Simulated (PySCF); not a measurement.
These are PBE-D3(BJ)/def2-TZVP // r2SCAN-D4/def2-TZVP (PySCF) values and carry that method's errors. Isolated molecules, 0 K electronic values unless said otherwise. 

Reference species (SMILES): `[Ga]([SiH3])[SiH3]` (neutral, multiplicity 2).

- dipole moment: 0.19 D

Changed species: `[SiH3]` (radical fragment; the reference has radical fragment).

**Question.** What does the change do to the dipole moment?

**Answer.** the dipole moment drops by 0.18 D, to 0.01 D.
